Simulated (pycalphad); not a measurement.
# Effect of Al content in Ti-Al

CALPHAD calculation (pycalphad, COST 507 light-alloy database (1999)), 1 atm. The data set is of 1999 and partly superseded. Amounts are mole fractions of atoms. Kinetics are ignored, which matters at the lower temperatures.

```tsv
alloy	liquidus (K)	first solid	solidus (K)	phases at 650 K
Ti-24.95Al (at.%)	1985	BCC_A2	1983	ALM_D019 1.00
Ti-49.9Al (at.%)	1791	BCC_A2	1721	ALTI 1.00
Ti-74.85Al (at.%)	___	___	___	___
```

**Question.** Complete the blanks.

**Answer.** 
- Ti-74.85Al (at.%), liquidus (K): 1644
- Ti-74.85Al (at.%), first solid: AL3M_D022
- Ti-74.85Al (at.%), solidus (K): 1499
- Ti-74.85Al (at.%), phases at 650 K: AL3M_D022 0.98, AL2TI 0.02

Database names, with the compositions (at.%) that they take in these runs: ALM_D019: Ti 68-75 Al 25-32; ALTI: Al 50-54 Ti 46-50; AL3M_D022: Al 74 Ti 25; AL2TI: Al 67 Ti 33. BCC_A2 is bcc.
